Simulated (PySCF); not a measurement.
FSi, SMILES [Si]F (connectivity only; charge and spin as stated), charge +1, multiplicity 1. The structure is a stationary point at PBE-D3(BJ)/def2-TZVPD.

Method: PBE-D3(BJ)/def2-TZVPD (PySCF).

Harmonic wavenumbers (cm⁻¹): 979. Rotational constants (GHz): 18.40 (linear); symmetry number 1.

Task: Work out the zero-point energy and the ideal-gas rigid-rotor harmonic-oscillator thermochemistry at 298.15 K and 1 atm.

Result: ZPE = ½ Σ hcν = ½ × 979 cm⁻¹ = 5.86 kJ/mol. H − E(el) = 14.64 kJ/mol. Entropy in J/(mol K): translation 156.79, rotation 56.72, vibration 0.43, total 213.93. G − E(el) = -49.15 kJ/mol. Cp = 30.78 J/(mol K).
